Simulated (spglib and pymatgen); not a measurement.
```
CELL_PARAMETERS angstrom
      4.36261     0.00000     0.00000
     -2.18130     3.77813     0.00000
      0.00000     0.00000     5.52422
ATOMIC_POSITIONS crystal
  Bi 0.00000 0.00000 0.00000
  Pt 0.66667 0.33333 0.25019
  Pt 0.66667 0.33333 0.74981
  Pb 0.33333 0.66667 0.50000
```

Problem. Convert this structure to an XYZ file.

Solution. 
```xyz
4
Lattice="4.3626 0.0000 0.0000 -2.1813 3.7781 0.0000 0.0000 0.0000 5.5242" Properties=species:S:1:pos:R:3 pbc="T T T"
Bi     0.0000     0.0000     0.0000
Pt     2.1813     1.2594     1.3821
Pt     2.1813     1.2594     4.1421
Pb     0.0000     2.5188     2.7621
```

Structure: Materials Project mp-1227397, relaxed with DFT. Worked out with spglib and pymatgen to 0.01 Å.
